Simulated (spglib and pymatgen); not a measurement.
```cif
data_Rb3Se6Tb3
_chemical_formula_sum 'Rb3 Tb3 Se6'
_space_group_name_H-M_alt 'R-3m :H'
_space_group_IT_number 166
_space_group_name_Hall '-R 3 2"'
_cell_length_a 4.23996
_cell_length_b 4.23996
_cell_length_c 23.81368
_cell_angle_alpha 90.000
_cell_angle_beta 90.000
_cell_angle_gamma 120.000
loop_
_atom_site_label
_atom_site_type_symbol
_atom_site_symmetry_multiplicity
_atom_site_Wyckoff_symbol
_atom_site_fract_x
_atom_site_fract_y
_atom_site_fract_z
_atom_site_occupancy
Rb1 Rb 3 a 0.00000 0.00000 0.00000 1
Tb1 Tb 3 b 0.00000 0.00000 0.50000 1
Se1 Se 6 c 0.00000 0.00000 0.23215 1
```

**Question.** Do the factor-group analysis of the Γ-point phonons.

**Answer.** Point group -3m, 4 atoms in the primitive cell, 12 modes. Γ = A1g + Eg + 3A2u + 3Eu. Acoustic: A2u + Eu. IR active: 2A2u + 2Eu. Raman active: A1g + Eg. Silent: none. (Labels as in phonopy's character tables, standard setting.)

The structure is the DFT-relaxed one (GGA, GGA+U or r2SCAN) of Materials Project entry mp-10782. By spglib and pymatgen, symprec 0.01 Å.
